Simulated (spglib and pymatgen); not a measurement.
Space group P6/mmm (No. 191); a = 4.1758 Å, b = 4.1758 Å, c = 4.1453 Å, α = 90.00°, β = 90.00°, γ = 120.00°

| atom | site | symmetry | x | y | z |
|---|---|---|---|---|---|
| Tb | 1a | 6/mmm | 0.0000 | 0.0000 | 0.0000 |
| Ga | 2d | -6m2 | 0.3333 | 0.6667 | 0.5000 |

Q: Expand the sites to the full conventional cell.

A: 3 atoms, in fractional coordinates:

```csv
atom,x,y,z
Tb,0.0000,0.0000,0.0000
Ga,0.3333,0.6667,0.5000
Ga,0.6667,0.3333,0.5000
```

Structure: Materials Project mp-2684, relaxed with DFT. (spglib and pymatgen; tolerance 0.01 Å.)
